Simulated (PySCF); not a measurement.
HfOCl2, SMILES [O]=[Hf]([Cl])[Cl], multiplicity 1. Heavy atoms are numbered as in [Hf:1](=[O:2])([Cl:3])[Cl:4].

The structure is a stationary point at B3LYP-D3(BJ)/def2-SVP. The spin state was assumed, not searched. The def2 effective core potentials stand for the cores of Hf; spin–orbit coupling is left out.

These are CAM-B3LYP/def2-TZVPD run with PySCF values and carry that method's errors.

Mulliken values depend strongly on the basis, most of all with diffuse functions as here. ESP charges are fitted to the potential on shells at 1.4 to 2.0 van der Waals radii. Atomic charges (e), one atom of each kind:

```json
[
 {"atom": "Hf1", "ESP fit": "?", "Mulliken": "1.49"},
 {"atom": "O2", "ESP fit": "?", "Mulliken": "-0.57"},
 {"atom": "Cl3", "ESP fit": "?", "Mulliken": "-0.46"}
]
```

Task: What belongs in the gaps? (Estimate from the structure and the level; the computed values follow.)

Result: 
- Hf1, ESP fit: 1.53
- O2, ESP fit: -0.71
- Cl3, ESP fit: -0.41
